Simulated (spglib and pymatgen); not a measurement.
Space group P4₂/mmc (No. 131); a = b = 3.609 Å, c = 6.753 Å, α = β = γ = 90.00°

```json
[
 {"atom": "Er", "site": "2e", "symmetry": "-4m2", "x": "0.0000", "y": "0.0000", "z": "0.2500"},
 {"atom": "Co", "site": "2b", "symmetry": "mmm.", "x": "0.5000", "y": "0.5000", "z": "0.5000"},
 {"atom": "C", "site": "2c", "symmetry": "mmm.", "x": "0.0000", "y": "0.5000", "z": "0.0000"}
]
```

Task: Expand the sites to the full conventional cell.

Result: 6 atoms, in fractional coordinates:

```json
[
 {"atom": "Er", "x": "0.0000", "y": "0.0000", "z": "0.2500"},
 {"atom": "Er", "x": "0.0000", "y": "0.0000", "z": "0.7500"},
 {"atom": "Co", "x": "0.5000", "y": "0.5000", "z": "0.0000"},
 {"atom": "Co", "x": "0.5000", "y": "0.5000", "z": "0.5000"},
 {"atom": "C", "x": "0.0000", "y": "0.5000", "z": "0.0000"},
 {"atom": "C", "x": "0.5000", "y": "0.0000", "z": "0.5000"}
]
```

Structure: Materials Project mp-8475, relaxed with DFT. (spglib and pymatgen; tolerance 0.01 Å.)
